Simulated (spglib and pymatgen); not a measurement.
Ho₄(Al₈Pd₃)₃: one structure

Ho$_{4}$(Al$_{8}$Pd$_{3}$)$_{3}$: triclinic, a = 7.4926 Å, b = 7.4930 Å, c = 13.0799 Å, α = 79.05°, β = 84.55°, γ = 60.14°.

### Question
Give the spacings of the planes (021) and (332) and the angle between them.

### Answer
d(021) = 3.237 Å, d(332) = 2.131 Å, angle between normals 59.6°; both lie in the zone [1 3 -6].

### Question
Give the spacings of the planes (023) and (3 3 -2) and the angle between them.

### Answer
d(023) = 2.797 Å, d(3 3 -2) = 1.930 Å, angle between normals 81.0°; both lie in the zone [-13 9 -6].

### Question
Compute d for (-1 3 -1) and (323) and their interplanar angle.

### Answer
d(-1 3 -1) = 1.737 Å, d(323) = 2.239 Å, angle between normals 98.9°; both lie in the zone [1 0 -1].

Structure: Materials Project mp-1212310, relaxed with DFT. Worked out with spglib and pymatgen to 0.01 Å.
